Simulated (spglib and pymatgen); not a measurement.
Space group Cmcm (No. 63); a = 4.380 Å, b = 10.033 Å, c = 6.531 Å, α = 90.00°, β = 90.00°, γ = 90.00°

| atom | site | symmetry | x | y | z |
|---|---|---|---|---|---|
| Er | 4c | m2m | 0.0000 | 0.5879 | 0.2500 |
| Ga | 8f | m.. | 0.0000 | 0.1273 | 0.5538 |
| Pd | 4c | m2m | 0.0000 | 0.2992 | 0.2500 |

### Question
List the strongest reflections for Cu Kα1 radiation (λ = 1.54056 Å).

### Answer
Simulated powder pattern, Cu Kα1, λ = 1.54056 Å (kinematic, ideal powder, no thermal factors, no anomalous dispersion; the 30 strongest lines at most, above 1 %, up to 2θ = 90°):

```tsv
2θ (°)	d (Å)	I/Imax (%)	hkl
22.13	4.014	13	(110)
27.29	3.266	20	(002)
35.41	2.533	100	(112)
35.77	2.508	16	(040)
36.47	2.462	100	(131)
38.41	2.342	35	(041)
41.19	2.190	45	(200)
43.88	2.061	29	(132)
45.37	1.997	17	(023)
47.47	1.914	7.0	(113)
50.11	1.819	7.5	(202)
54.43	1.684	9.9	(133)
55.67	1.650	9.2	(240)
55.87	1.644	11	(043)
56.29	1.633	9.4	(004)
57.58	1.599	21	(241)
57.85	1.593	5.8	(152)
61.23	1.512	7.4	(114)
62.93	1.476	13	(223)
66.86	1.398	5.5	(153)
68.87	1.362	11	(170)
70.57	1.333	8.2	(171)
71.02	1.326	6.2	(063)
71.33	1.321	13	(312)
71.73	1.315	10	(243)
71.98	1.311	13	(331)
72.09	1.309	8.9	(204)
76.95	1.238	5.1	(332)
82.15	1.172	14	(135)
85.54	1.134	7.5	(263)
```

Coordinates from mp-1079745 of the Materials Project (computed, not measured). Worked out with spglib and pymatgen to 0.01 Å.
